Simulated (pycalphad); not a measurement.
CALPHAD calculation (pycalphad, COST 507 light-alloy database (1999)), 1 atm. These are 1990s assessments: newer ones move some temperatures and phases. Amounts are mole fractions of atoms.

### Question
Give the equilibrium state of Mg-2.579Al-0.808Mn (wt.%) at 337 °C.

### Answer
HCP_A3, fraction 0.987, with 1.5 Al, <0.01 Mn wt.%; AL11MN4, fraction 0.013, with 57.5 Al, 42.5 Mn wt.%.

### Question
Give the equilibrium state of Mg-2.579Al-0.808Mn (wt.%) at 497 °C.

### Answer
HCP_A3, fraction 0.992, with 2.1 Al, 0.02 Mn wt.%; AL8MN5_D810, fraction 0.008, with 38.3 Al, 61.7 Mn wt.%.

Database names, with the compositions (at.%) that they take in these runs: AL8MN5_D810: Al 51-59 Mn 41-49; AL11MN4: Al 73 Mn 27. HCP_A3 is hcp.
